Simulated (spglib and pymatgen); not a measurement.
LiErGe: a form to analyse

A powder of LiErGe is hexagonal.

Simulated powder pattern, Cu Kα, λ = 1.54184 Å (kinematic, ideal powder, no thermal factors, no anomalous dispersion; the 18 strongest lines at most, above 1 %, up to 2θ = 90°):

```json
[
 {"2θ (°)": "14.67", "I/Imax (%)": "25"},
 {"2θ (°)": "21.18", "I/Imax (%)": "41"},
 {"2θ (°)": "25.55", "I/Imax (%)": "37"},
 {"2θ (°)": "29.59", "I/Imax (%)": "42"},
 {"2θ (°)": "33.42", "I/Imax (%)": "78"},
 {"2θ (°)": "36.67", "I/Imax (%)": "100"},
 {"2θ (°)": "39.49", "I/Imax (%)": "19"},
 {"2θ (°)": "43.13", "I/Imax (%)": "22"},
 {"2θ (°)": "45.04", "I/Imax (%)": "12"},
 {"2θ (°)": "45.23", "I/Imax (%)": "22"},
 {"2θ (°)": "50.80", "I/Imax (%)": "12"},
 {"2θ (°)": "53.17", "I/Imax (%)": "17"},
 {"2θ (°)": "54.82", "I/Imax (%)": "25"},
 {"2θ (°)": "59.43", "I/Imax (%)": "32"},
 {"2θ (°)": "59.89", "I/Imax (%)": "11"},
 {"2θ (°)": "71.76", "I/Imax (%)": "13"},
 {"2θ (°)": "72.18", "I/Imax (%)": "22"},
 {"2θ (°)": "74.83", "I/Imax (%)": "12"}
]
```

Assign Miller indices and find the cell.

Centring P, a = 6.9721 Å, b = 6.9721 Å, c = 4.1952 Å, α = 90.00°, β = 90.00°, γ = 120.00°. Lines: 14.67° (1 0 -1 0), 21.18° (0001), 25.55° (1 1 -2 0), 29.59° (2 0 -2 0), 33.42° (1 1 -2 1), 36.67° (2 0 -2 1), 39.49° (2 1 -3 0), 43.13° (0002), 45.04° (3 0 -3 0), 45.23° (2 1 -3 1), 50.80° (1 1 -2 2), 53.17° (2 0 -2 2), 54.82° (3 1 -4 0), 59.43° (3 1 -4 1), 59.89° (2 1 -3 2), 71.76° (3 2 -5 1), 72.18° (3 1 -4 2), 74.83° (2 0 -2 3). The structure behind the pattern has space group P-62m (No. 189); the lines alone need not fix it.

Structure: Materials Project mp-13474, relaxed with DFT. Worked out with spglib and pymatgen to 0.01 Å.
